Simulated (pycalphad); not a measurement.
An equivalent pycalphad script:

```python
from pycalphad import Database, equilibrium, calculate, variables as v
import numpy as np
db = Database('COST507.tdb')
comps = ['ZN', 'AL', 'VA']
phases = ['FCC_A1', 'HCP_ZN', 'LIQUID']
eq = equilibrium(db, comps, phases, {v.X('AL'): 0.0084, v.T: np.arange(850, 299, -20), v.P: 101325, v.N: 1}, output=['HM', 'SM'])
```

All values are pycalphad results on the COST 507 light-alloy database (1999) (1 atm), not direct measurements. These are 1990s assessments: newer ones move some temperatures and phases. Phase fractions are per mole of atoms. Kinetics are ignored, which matters at the lower temperatures.

Results at three of the temperatures:

```
T = 830.00 K, P = 101325 Pa, N = 1 mol of atoms
G = -44702 J/mol, H = 22539 J/mol, S = 81.01 J/(mol K)  (SER reference)
chemical potentials (J/mol): Zn -44605, Al -56104
phase             fraction      x(Zn)      x(Al)
LIQUID              1.0000     0.9916     0.0084
```

```
T = 790.00 K, P = 101325 Pa, N = 1 mol of atoms
G = -41492 J/mol, H = 21284 J/mol, S = 79.46 J/(mol K)  (SER reference)
chemical potentials (J/mol): Zn -41405, Al -51699
phase             fraction      x(Zn)      x(Al)
LIQUID              1.0000     0.9916     0.0084
```

```
T = 450.00 K, P = 101325 Pa, N = 1 mol of atoms
G = -19562 J/mol, H = 4073 J/mol, S = 52.52 J/(mol K)  (SER reference)
chemical potentials (J/mol): Zn -19612, Al -13718
phase             fraction      x(Zn)      x(Al)
HCP_ZN              0.9960     0.9954     0.0046
FCC_A1              0.0040     0.0458     0.9542
```

Changes of the phase set, refined by bisection:

```
T (K)     phases above     phases below
-----  ---------------  ---------------
689.6           LIQUID  HCP_ZN + LIQUID
682.7  HCP_ZN + LIQUID           HCP_ZN
493.6           HCP_ZN  FCC_A1 + HCP_ZN
```

FCC_A1 is fcc; HCP_ZN is hcp (Zn).
